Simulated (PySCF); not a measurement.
C$_{4}$H$_{14}$AlN, charge -1, doublet, at the geometry of the source list (a state made from the parent by changing its charge; the spin is typed, not shown lowest) (in this run its highest filled SCF level lies above zero, so its values depend strongly on the basis, on diffuse functions most of all); BLYP/STO-3G in PySCF.

PySCF was given this input:
```python
from pyscf import gto, scf, dft

mol = gto.Mole()
mol.atom = '''
    Al    1.57850000   -0.20280000    1.16740000
    H     1.39640000   -1.76200000    1.32480000
    H     2.86620000    0.32180000    0.42530000
    H     1.03260000    0.74770000    2.29540000
    C    -1.73070000   -0.32700000    1.15260000
    C    -1.06070000   -0.66070000   -0.17030000
    N     0.20480000    0.04960000   -0.36000000
    C     0.86280000   -0.46590000   -1.55240000
    C     0.01500000    1.48460000   -0.48350000
    H    -0.98470000   -0.36950000    1.94500000
    H    -2.18480000    0.65990000    1.14230000
    H    -2.50850000   -1.05580000    1.36190000
    H    -0.82350000   -1.72740000   -0.17610000
    H    -1.73820000   -0.45080000   -1.01180000
    H     1.09890000   -1.51950000   -1.39950000
    H     1.79860000    0.06960000   -1.70690000
    H     0.23070000   -0.35880000   -2.44120000
    H    -0.61670000    1.74010000   -1.34250000
    H    -0.43060000    1.87400000    0.42950000
    H     0.99400000    1.95290000   -0.59990000
'''
mol.basis = 'sto-3g'
mol.charge = -1
mol.spin = 1
mol.verbose = 4
mol.build()

mf = dft.UKS(mol)
mf.xc = 'blyp'
mf.kernel()
```

Q: Write the output that PySCF gives for this input, abridged.

A: 
```
PySCF version 2.14.0

[INPUT] verbose = 4
[INPUT] num. atoms = 20
[INPUT] num. electrons = 59
[INPUT] charge = -1
[INPUT] spin (= nelec alpha-beta = 2S) = 1
[INPUT] symmetry False subgroup None
[INPUT] Mole.unit = angstrom
[INPUT] Symbol           X                Y                Z      unit          X                Y                Z       unit  Magmom
[...]
nuclear repulsion = 333.387484384583
number of shells = 34
number of NR pGTOs = 144
number of NR cGTOs = 48
basis = sto-3g
ecp = {}

******** <class 'pyscf.dft.uks.UKS'> ********
method = UKS
initial guess = minao
damping factor = 0
level_shift factor = 0
DIIS = <class 'pyscf.scf.diis.CDIIS'>
diis_start_cycle = 1
diis_space = 8
diis_damp = 0
SCF conv_tol = 1e-09
SCF conv_tol_grad = None
SCF max_cycles = 50
direct_scf = True
direct_scf_tol = 1e-13
number electrons alpha = 30  beta = 29
XC library pyscf.dft.libxc version 7.1.2
    S. Lehtola, C. Steigemann, M. J. T. Oliveira, and M. A. L. Marques,  SoftwareX 7, 1–5 (2018)
XC functionals = blyp
    A. D. Becke,  Phys. Rev. A 38, 3098 (1988)
    C. Lee, W. Yang, and R. G. Parr,  Phys. Rev. B 37, 785 (1988)
    B. Miehlich, A. Savin, H. Stoll, and H. Preuss,  Chem. Phys. Lett. 157, 200 (1989)
radial grids:
    Treutler-Ahlrichs [JCP 102, 346 (1995); DOI:10.1063/1.469408] (M4) radial grids

becke partition: Becke, JCP 88, 2547 (1988); DOI:10.1063/1.454033
pruning grids: <function nwchem_prune>
grids dens level: 3
symmetrized grids: False
atomic radii adjust function: <function treutler_atomic_radii_adjust>
small_rho_cutoff = 0
Set gradient conv threshold to 3.16228e-05
tot grids = 226872
init E= -452.324400094877

cycle= 1 E= -451.851921068154  delta_E= 0.472  |g|= 0.267  |ddm|= 4.02
cycle= 2 E= -451.824382868215  delta_E= 0.0275  |g|= 0.377  |ddm|= 2.86
cycle= 3 E= -451.92059488166  delta_E= -0.0962  |g|= 0.108  |ddm|= 1.94
cycle= 4 E= -451.925391666657  delta_E= -0.0048  |g|= 0.0873  |ddm|= 1.32
cycle= 5 E= -451.931132674708  delta_E= -0.00574  |g|= 0.0386  |ddm|= 0.838
cycle= 6 E= -451.932531427797  delta_E= -0.0014  |g|= 0.0191  |ddm|= 0.448
cycle= 7 E= -451.932878549479  delta_E= -0.000347  |g|= 0.00432  |ddm|= 0.156
cycle= 8 E= -451.932890908297  delta_E= -1.24e-05  |g|= 0.00175  |ddm|= 0.0235
cycle= 9 E= -451.932892782728  delta_E= -1.87e-06  |g|= 0.000895  |ddm|= 0.0128
cycle= 10 E= -451.932893449194  delta_E= -6.66e-07  |g|= 0.000221  |ddm|= 0.00502
cycle= 11 E= -451.932893484337  delta_E= -3.51e-08  |g|= 9.05e-05  |ddm|= 0.000847
cycle= 12 E= -451.932893491066  delta_E= -6.73e-09  |g|= 4.53e-05  |ddm|= 0.00107
cycle= 13 E= -451.93289349388  delta_E= -2.81e-09  |g|= 1.48e-05  |ddm|= 0.000456
cycle= 14 E= -451.932893494062  delta_E= -1.82e-10  |g|= 4.46e-06  |ddm|= 0.000106
Extra cycle  E= -451.932893493974  delta_E= 8.78e-11  |g|= 1.09e-05  |ddm|= 8.99e-05
converged SCF energy = -451.932893493974  <S^2> = 0.75099146  2S+1 = 2.0009912
```
